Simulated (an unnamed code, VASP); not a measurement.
**TaSeO (2H-TaOSe monolayer): VASP beside the unnamed code**

One calculation is typed for both programs; each brings its own data sets. How far apart do they land? The structure shown is the end of the unnamed-code relaxation below.

Calculated with the unnamed code; plane waves, with VASP 6.6.1 beside it; PBE with D3(BJ).

## Step 1: The structure

The cell holds 3 atoms: 1 Se, 1 Ta and 1 O. Cell: a = 3.193 Å, b = 3.193 Å, c = 37.382 Å, α = 90.0°, β = 90.0°, γ = 120.0°. Vacuum lies along c.

## Step 2: unnamed code: relaxation, PBE with D3(BJ)

The unnamed code runs on its PAW soft_1 files.

This run makes the geometry at which the two programs are then compared.

Contents of input.yaml:

```yaml
crystal:
  lattice:
    - [3.24706, 0.0, 0.0]
    - [-1.62353, 2.8120364476, 0.0]
    - [0.0, 0.0, 37.3822861524]
  atoms:
    - { symbol: Se, position: [0.3333333333, 0.6666666667, 0.4574359078] }
    - { symbol: Ta, position: [0.0, 0.0, 0.5112574585], spin: 1.0 }
    - { symbol: O, position: [0.3333333333, 0.6666666667, 0.5425640922] }
  periodic: [true, true, false]
magnetization:
  spin_polarized: true
kpoints:
  mp_grid: { grid: [12, 12, 1] }
hamiltonian:
  xc: pbe
  dispersion: d3bj
  pseudopotentials: { kind: paw, paw: { folder: soft_1 } }
scf:
  occupations: { method: fermi_dirac, width: 0.05 }
  convergence: { dr2_threshold: 1.0e-09 }
relax:
  f_tol: 0.004
  max_steps: 90
  cell: {}
output:
  write_potential: true
  write_density: true
  volumetric_format: npy
```

Launch:

```sh
dft run input.yaml --threads 2 --pin off --max-ram 3072MiB --backend cpu --events-out ev --progress --plain --runs-dir out
```

Numbers of over 12 decimals in the logs are rounded to 6 here.

Output:

```text
Warning: relax.cell: scf.convergence.dr2_threshold = 1e-9 eV is looser than the 1.72639347293e-10 eV advised for a relaxation that steers and ends on the stress (1e-10 eV for each atom of the cell: 3, times the square of relax.cell.stress_2d_tol = 0.05 N/m over 13.2 Å (the atoms' height at the walk's start and 5 Å past either face), 3.793e-2 GPa, over a crystal's default 0.05). What an SCF threshold leaves in a stress goes as its square root, and in the free energy as the threshold itself, and one threshold admits the most on a small cell: [figures from the program's tests cut] Set scf.convergence.dr2_threshold to 1.72639347293e-10 eV or tighter. [rest of the remark cut]
Engine: dft, aarch64-unknown-linux-gnu
Pseudopotentials: kind: paw
Pseudopotential: Se, paw, valence charge 16, recommended cutoff 420 eV (normal), soft_1/Se.paw
Pseudopotential: Ta, paw, valence charge 13, recommended cutoff 420 eV (normal), soft_1/Ta.paw
Pseudopotential: O, paw, valence charge 6, recommended cutoff 420 eV (normal), soft_1/O.paw
Functional definition: PBE
  parameter kappa = 0.804
  parameter beta = 0.066725
  exchange = pbe_x(kappa = kappa, mu = beta*pi^2/3)
  correlation = pbe_c(beta = beta)
Crystal: 3 atoms, lattice volume = 341.332 Å³
Basis set: ecut = 420 eV, 6821 PW (Γ), exchange–correlation on 48×48×500 points (8 copies of the dense FFT grid, shifted against one another)
Bands: 22, of which v1, the nominal top of the filled ones, is band 18 counted from 1 (17 counted from 0)
Symmetry: 6 space group operations
Space group: P3m1 (ITA 156), of the structure as read, at distance tolerance 7.0e-5 Å
Magnetic group: BNS 156.49 (UNI 1279), of the structure as read, at distance tolerance 7.0e-5 Å
k-points: 19 of 144 (time reversal used)
Non-local potential: Se, projectors of the file, l = 0: 2, l = 1: 2, l = 2: 3, l = 3: 1
Non-local potential: Ta, projectors of the file, l = 0: 3, l = 1: 2, l = 2: 2, l = 3: 1
Non-local potential: O, projectors of the file, l = 0: 2, l = 1: 2, l = 2: 1
PAW form: soft (Blöchl's): semilocal exchange-correlation on the pseudo side does not see the compensation charge
PAW one-centre angular grid: Se, 590 points (default); XC on 64 Gauss nodes
PAW one-centre angular grid: Ta, 590 points (default); XC on 64 Gauss nodes
PAW one-centre angular grid: O, 110 points (default); XC on 64 Gauss nodes
Initial density: superposition of atomic densities (neutral atoms: chi_scale 0, normalization atom)
Starting moments: Σ|m| = 1 μB on 1 of 3 sites
Initial wavefunctions: pseudopotential atomic-orbital guess
Functional: x = pbe(κ = 0.804, μ = 0.219515), c = pbe(β = 0.066725)
SCF iter   1: F=—  HF=-15973.371132 eV  |F-HF|=—  |Δ(HF+E_count)|=         —  Δρ=2.19e-2 (↑2.19e-2 ↓2.01e-2)  dr2=8.18e0  dr2_m=2.99e-2  M=0.868 μB ∫|m|=0.878 μB  β_m=0.30  ethr=3.10e-3  ⟨swp⟩=14.7  Hψ=6358  notcnv=0
Mixer restart at iter 1: flushing history
preconditioner: auto → LDOS  [metal: Δε(μ)=0.079 eV  Ē_g=8.312 eV  σ=0.050 eV  W_gap=0.37  n_scr=22 (ndim 8)  ℏωp=7.8 eV  f_vac=0.813  D(μ)=1.74/eV (n_scr^D=10)]
spin=Collinear: LDOS preconditioning applied to the charge; magnetization (m = ρ↑ − ρ↓) channel mixes plain (no charge-response kernel on spin).
SCF iter   2: F=—  HF=-15972.295253 eV  |F-HF|=—  |Δ(HF+E_count)|=    1.08e0  Δρ=1.27e-2 (↑1.27e-2 ↓1.14e-2)  dr2=3.01e0  dr2_m=1.55e-2  M=0.846 μB ∫|m|=0.863 μB  β_m=0.50  ethr=3.10e-3  ⟨swp⟩=3.0  Hψ=1764  notcnv=0
SCF iter   3: F=—  HF=-15971.769402 eV  |F-HF|=—  |Δ(HF+E_count)|=   5.26e-1  Δρ=2.56e-3 (↑2.24e-3 ↓2.56e-3)  dr2=4.04e-2  dr2_m=3.25e-3  M=0.772 μB ∫|m|=0.798 μB  β_m=0.56  ethr=3.10e-3  ⟨swp⟩=3.5  Hψ=1804  notcnv=0  defer=1
SCF iter   4: F=—  HF=-15971.801170 eV  |F-HF|=—  |Δ(HF+E_count)|=         —  Δρ=1.29e-3 (↑1.29e-3 ↓1.29e-3)  dr2=1.62e-2  dr2_m=2.37e-3  M=0.743 μB ∫|m|=0.757 μB  β_m=0.56  ethr=1.15e-4  ⟨swp⟩=3.1  Hψ=2277  notcnv=0
SCF iter   5: F=—  HF=-15971.803619 eV  |F-HF|=—  |Δ(HF+E_count)|=   2.45e-3  Δρ=6.17e-4 (↑6.17e-4 ↓5.83e-4)  dr2=1.15e-3  dr2_m=7.42e-4  M=0.743 μB ∫|m|=0.756 μB  β_m=0.72  ethr=4.62e-5  ⟨swp⟩=3.3  Hψ=1515  notcnv=0
SCF iter   6: F=—  HF=-15971.805057 eV  |F-HF|=—  |Δ(HF+E_count)|=   1.44e-3  Δρ=2.53e-4 (↑2.53e-4 ↓2.04e-4)  dr2=2.32e-3  dr2_m=1.08e-4  M=0.744 μB ∫|m|=0.755 μB  β_m=0.72  ethr=3.28e-6  ⟨swp⟩=3.7  Hψ=1893  notcnv=0
[...]
SCF iter   5: F=—  HF=-15972.383150 eV  |F-HF|=—  |Δ(HF+E_count)|=   1.21e-7  Δρ=5.27e-7 (↑4.85e-7 ↓5.27e-7)  dr2=1.57e-9  dr2_m=4.04e-10  M=0.612 μB ∫|m|=0.620 μB  β_m=0.78  ethr=5.50e-11  ⟨swp⟩=3.3  Hψ=1680  notcnv=0
SCF iter   6: F=-15972.383150 eV  HF=-15972.383150 eV  |F-HF|=8.37e-9  |Δ(HF+E_count)|=   2.40e-8  Δρ=2.35e-7 (↑1.99e-7 ↓2.35e-7)  dr2=4.34e-10  dr2_m=9.83e-11  M=0.612 μB ∫|m|=0.620 μB  ethr=2.86e-12  ⟨swp⟩=9.1  Hψ=6686  notcnv=0
SCF 5 converged in 6 iterations: F = -15972.383150 eV  dr2 = 4.34e-10
relax step   5: F+E_penalty+E_count = -15972.38314998 eV  Δ(F+E_penalty+E_count) = -1.945e-5 eV  max|allowed force component| = 6.504e-4 eV/Å  Δτ_max = 0.0009 Å  P = -0.001 N/m  Ω = 330.131 Å³  energy of the carried Pulay correction = +1.669e-3 eV  fix = [c, alpha, beta]  reactions: c -0.000 N/m  (6 SCF iters, accepted)
Initial wavefunctions: pseudopotential atomic-orbital guess (no wavefunctions were taken with the density)
iter 1 solved again at ethr=1.01e-7 eV; its pass at ethr=3.10e-3 eV (dr2=3.54e-5 eV) is discarded
SCF iter   1: F=—  HF=-15972.381897 eV  |F-HF|=—  |Δ(HF+E_count)|=         —  Δρ=2.61e-5 (↑2.61e-5 ↓2.55e-5)  dr2=1.29e-6  dr2_m=2.11e-9  M=0.612 μB ∫|m|=0.620 μB  β_m=0.65  ethr=1.01e-7  ⟨swp⟩=6.7  Hψ=10550  notcnv=0
preconditioner: auto → LDOS  [metal: Δε(μ)=0.057 eV  Ē_g=10.095 eV  σ=0.050 eV  W_gap=0.27  n_scr=18 (ndim 8)  ℏωp=8.4 eV  f_vac=0.829  D(μ)=1.87/eV (n_scr^D=12)]
spin=Collinear: LDOS preconditioning applied to the charge; magnetization (m = ρ↑ − ρ↓) channel mixes plain (no charge-response kernel on spin).
SCF iter   2: F=—  HF=-15972.381783 eV  |F-HF|=—  |Δ(HF+E_count)|=   1.13e-4  Δρ=8.34e-6 (↑8.34e-6 ↓8.15e-6)  dr2=1.55e-7  dr2_m=4.27e-10  M=0.612 μB ∫|m|=0.620 μB  β_m=0.57  ethr=3.67e-9  ⟨swp⟩=3.1  Hψ=1674  notcnv=0
SCF iter   3: F=—  HF=-15972.381784 eV  |F-HF|=—  |Δ(HF+E_count)|=   3.34e-7  Δρ=2.40e-6 (↑2.40e-6 ↓2.37e-6)  dr2=2.14e-8  dr2_m=6.22e-11  M=0.612 μB ∫|m|=0.620 μB  β_m=0.69  ethr=4.42e-10  ⟨swp⟩=3.0  Hψ=1522  notcnv=0
SCF iter   4: F=—  HF=-15972.381784 eV  |F-HF|=—  |Δ(HF+E_count)|=   4.68e-8  Δρ=4.98e-7 (↑4.92e-7 ↓4.98e-7)  dr2=7.29e-9  dr2_m=2.39e-12  M=0.612 μB ∫|m|=0.620 μB  β_m=0.62  ethr=6.12e-11  ⟨swp⟩=3.3  Hψ=1614  notcnv=0
SCF iter   5: F=-15972.381784 eV  HF=-15972.381784 eV  |F-HF|=1.69e-8  |Δ(HF+E_count)|=   7.62e-9  Δρ=2.05e-7 (↑2.05e-7 ↓1.93e-7)  dr2=7.16e-10  dr2_m=1.37e-12  M=0.612 μB ∫|m|=0.620 μB  ethr=2.86e-12  ⟨swp⟩=14.3  Hψ=7582  notcnv=0
SCF 6 converged in 5 iterations: F = -15972.381784 eV  dr2 = 7.16e-10
  Residual-converged pass: ⟨swp⟩=1.2  Hψ=994  notcnv=0  max |occ|·‖R‖ = 7.0e-9 eV (tolerance 1.0e-8 eV)  dr2=7.16e-10  dr2_m=1.37e-12  dr2_onsite=2.79e-11  max |Δocc| = 5.6e-13
relax step   6: F+E_penalty+E_count = -15972.38178383 eV  Δ(F+E_penalty+E_count) = +1.366e-3 eV  max|allowed force component| = 4.969e-4 eV/Å  Δτ_max = 0.0000 Å  P = -0.032 N/m  Ω = 330.131 Å³  fix = [c, alpha, beta]  reactions: c -0.000 N/m  stress off target by 3.18e-2 N/m on what of the cell is left free  SCF on the basis re-selected at this cell (its energy is not comparable with the rows above)  (5 SCF iters)
basis re-selected at this cell: Δ(F+E_penalty+E_count) = +1.366e-3 eV, ΔP = -0.030 N/m vs the last step (what re-selecting the basis moved, of the pressure what is left beyond the Pulay correction that the steps carried, after the strain that the cell walked since its last selection, with what the two solves' SCF thresholds leave and, on support functions, any second-order correction that the steps lacked; it is no m [...]
WARN: The output density's exchange-correlation potential varies sharply where the density is thin. Do not read a vacuum level from v_tot or v_xc, or from such a field of the output density. On a cell that repeats whose density bears no net charge and no dipole along the vacuum's axis use v_es (v_loc + v_h of the components); under efield.dipole_correction with no amplitude use v_es + v_field, which holds any externa [...]
SCF converged after 5 iterations
Magnetization: 0.6117 μB (17.8059 up, 17.1941 down)
Absolute magnetization: 0.6197 μB (∫|ρ↑−ρ↓|, with the PAW one-centre terms)
Spin contamination: 0.0023 ħ² per cell (⟨S²⟩ above its minimum at these occupations)
Per-site moments (μB) at R_I (Å): [(0.016396, 1.066710), (0.183778, 0.870985), (0.069003, 0.870985)]
Free energy (F): -15972.381784 eV
Harris-Foulkes:  -15972.381784 eV  (|F-HF|=1.69e-8)
Internal energy: -15972.366341 eV  (E = F + TS)
E sigma→0 (E₀):  -15972.374062 eV
Entropy (-TS):   -0.015443 eV (-5.148 meV/atom)
Fermi energy:    -5.196242 eV
--- Per-component energies (eV) ---
  E_band       = -1118.725249
  E_kinetic    = 671.418726
  E_local      = -103095.489019  (includes V_loc(G=0)·N_el)
  E_nonlocal   = -312.982069
  E_hartree    = 51183.666262
  E_xc         = -478.002405
  E_vxc        = -415.443951  (∫ρ·V_xc dr)
  E_paw        = -10596.834458  (= ΣΔE_a)
  E_vpaw       = -333.563132  (= ΣTr[D̂ρ^β])
  E_aug_tail   = 0.000481  (compensation charges beyond the density's cutoff)
  E_ewald      = 46656.548754
  E_disp       = -0.692614  (pairwise vdW)
  E_smearing   = -0.015443  (= −TS)
  E_closure    = -0.000000  (closes the sum)
  Σ components = -15972.381784   (vs F -15972.381784, Δ=0.00e0)
--- Forces (eV/Å), atoms counted from 1 ---
  atom   1  Se     0.00000000    -0.00000000     0.00049716
  atom   2  Ta     0.00000000    -0.00000000    -0.00029329
  atom   3  O      0.00000000    -0.00000000    -0.00020299
  max |Σ_I F_I| component: 8.84e-7 eV/Å
--- 2D stress c σ (N/m, compression-positive) ---
       -0.031785       0.000000      -0.000000
        0.000000      -0.031785       0.000000
       -0.000000       0.000000      -0.000000
  P = ½ c Tr σ = -0.0318 N/m
--- Band table (eV; the first three rows and the last of 38) ---
  k-point 0 ↑: bands = [... 14 lower, -8.3455, -5.9715, -5.9715, -4.3105, -2.0503, -1.7439, -1.7439, -1.6984]
  k-point 1 ↑: bands = [... 14 lower, -8.2464, -6.3803, -6.0708, -4.3595, -2.2375, -2.0446, -1.8687, -1.4544]
  k-point 2 ↑: bands = [... 14 lower, -8.0961, -7.2606, -6.2784, -4.7880, -2.5470, -2.0177, -1.9603, -0.9969]
  k-point 18 ↓: bands = [... 14 lower, -9.7212, -9.0514, -7.3784, -5.0169, -2.7669, -1.4783, -0.2547, -0.1216]
  the weakly bound empty levels are not read free of the cell's end (no_gap_told)
--- Relaxed structure (5 steps of the walk, 5 accepted, 1 SCFs on fresh bases) ---
  F+E_penalty+E_count = -15972.38178383 eV   max|allowed force component| = 4.969e-4 eV/Å   (the final SCF, on the basis selected at the relaxed cell)
  cell:  # Å, volume = 330.1307 Å³
    - [3.193337, -1.9881570043585452e-18, 0]
    - [-1.596668, 2.765511, 0]
    - [0, 0, 37.3822861524]
  atoms:
    - { symbol: Se, position: [0.333333, 0.666667, 0.462237] }
    - { symbol: Ta, position: [-2.1857448267535483e-19, -3.7007434155248924e-17, 0.510744] }
    - { symbol: O, position: [0.333333, 0.666667, 0.538276] }
```

Run time: 96 s. Hardware: 2 threads of Arm Neoverse V1, shared host; peak memory 0.69 GiB.

(Part 1 of 2 ends here.)

[Lines on the potential files, build, host, timing and source positions are cut from VASP's logs without a mark.]

[Logs are printed without paths, hosts, clocks, repeated set-up lines and the standing remarks that a program may print on its own settings, such as how far it seeks lower states.]

[Hosts, paths, dates, database ids (printed as entryN), source tags and the programs' standing remarks are cut or masked in the printed files.]

[VASP runs that did not converge can be left out without a line of their own.]
